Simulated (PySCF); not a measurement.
Method: r2SCAN-D4/def2-TZVP (PySCF). Isolated molecules, 0 K electronic values unless said otherwise. One relaxed conformer stands for a flexible species; it need not be the lowest. 

Reference species (SMILES): `F[Si](F)S` (F–Si–S–H torsion 62°) (neutral, multiplicity 2).

* **highest occupied spin orbital**: -6.05 eV

Changed species: `F[Si](F)C` (radical fragment; the reference has radical fragment).

Give the shifts of the highest occupied spin orbital.

the highest occupied spin orbital increases by 0.43 eV, to -5.62 eV.
